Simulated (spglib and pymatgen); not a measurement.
```cif
data_Fe6In3O12
_chemical_formula_sum 'In3 Fe6 O12'
_space_group_name_H-M_alt 'R-3m :H'
_space_group_IT_number 166
_space_group_name_Hall '-R 3 2"'
_cell_length_a 3.40243
_cell_length_b 3.40243
_cell_length_c 26.07667
_cell_angle_alpha 90.000
_cell_angle_beta 90.000
_cell_angle_gamma 120.000
loop_
_atom_site_label
_atom_site_type_symbol
_atom_site_symmetry_multiplicity
_atom_site_Wyckoff_symbol
_atom_site_fract_x
_atom_site_fract_y
_atom_site_fract_z
_atom_site_occupancy
In1 In 3 a 0.00000 0.00000 0.00000 1
Fe1 Fe 6 c 0.00000 0.00000 0.21493 1
O1 O 6 c 0.00000 0.00000 0.29217 1
O2 O 6 c 0.00000 0.00000 0.12940 1
```

### Question
Describe the stacking of atomic layers parallel to (110) and the surface mesh of an ideal cut.

### Answer
Surface mesh 5.893 Å × 8.911 Å, angle 102.7°, area 51.22 Å². The stacking repeats (up to a lateral shift) every 1.701 Å. Layers (atoms within 0.1 Å grouped), per mesh:

```tsv
layer	height (Å)	atoms	gap to next (Å)
1	0.00	Fe2 In O4	1.70
```

Coordinates from mp-20693 of the Materials Project (computed, not measured). (spglib and pymatgen; tolerance 0.01 Å.)
